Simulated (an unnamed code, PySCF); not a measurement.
Bond stretch in CH, doublet.

- UKS-B3LYP/6-31G* = unrestricted B3LYP/6-31G*, spherical d (PySCF 2.14.0)
- CASSCF(5,5)/def2-SVP (unnamed code)
- ROCCSDT(Q) = unnamed code with CCSDT(Q)/B on ROHF/def2-SVP, frozen core
- UHF/def2-SVP (unnamed code)

Energies are in mEh, each relative to the lowest point of its own curve near equilibrium.

| R / Å | UKS-B3LYP/6-31G* | CASSCF(5,5) | ROCCSDT(Q) | UHF |
|---|---|---|---|---|
| 0.89 | 48.8 | 52.9 | 51.6 | 44.8 |
| 0.96 | 21.1 | 23.3 | 22.2 | 17.4 |
| 1.01 | 9.5 | 10.9 | 10.0 | 6.6 |
| 1.05 | 4.0 | … | 4.2 | 1.8 |
| 1.08 | 1.5 | 2.0 | 1.6 | 0.1 |
| 1.13 | 0.0 | 0.0 | 0.0 | 0.0 |
| 1.15 | … | 0.0 | 0.2 | 0.8 |
| 1.22 | 3.2 | 2.6 | 3.4 | 6.2 |
| 1.25 | 5.4 | 4.7 | 5.8 | 9.5 |
| 1.31 | 11.1 | 10.1 | 11.8 | 17.4 |
| 1.39 | 20.5 | 18.9 | 21.5 | 29.7 |
| 1.54 | 40.4 | 37.2 | 41.5 | 54.4 |
| 1.68 | 59.6 | 53.9 | 59.8 | 72.2 |
| 1.88 | 84.9 | 74.2 | 82.0 | 84.6 |
| 2.00 | 97.0 | 83.9 | 92.6 | 88.2 |
| 2.24 | 113.1 | 97.5 | — | 91.4 |
| 2.48 | 122.0 | … | — | 92.4 |
| 2.77 | 127.4 | 109.3 | — | … |
| 3.09 | 130.3 | 111.2 | — | 92.9 |
| 3.42 | 131.7 | 111.9 | — | 92.9 |
| 3.91 | … | — | — | 93.0 |
| 4.58 | … | — | — | 93.0 |

Problem. Complete the blanks.

Solution. 
- 1.05, CASSCF(5,5): 4.8
- 1.15, UKS-B3LYP/6-31G*: 0.1
- 2.48, CASSCF(5,5): 105.1
- 2.77, UHF: 92.8
- 3.91, UKS-B3LYP/6-31G*: 132.4
- 4.58, UKS-B3LYP/6-31G*: 132.7

Dashes: no converged value, or the column stops at the first point that the program doubted or that broke a chosen test of continuity, which isn't proof of a fault.

The unrestricted determinant behind UKS-B3LYP/6-31G* is spin-contaminated at 0.89, 1.88 to 4.58 Å (<S²> up to 1.8, against 0.75 for a pure doublet). The T1 diagnostic of CCSD on the restricted reference of ROCCSDT(Q) exceeds 0.045 at 2.00 to 2.24 Å. The unrestricted determinant behind UHF is spin-contaminated at 0.89 to 4.58 Å (<S²> up to 1.8, against 0.75 for a pure doublet).
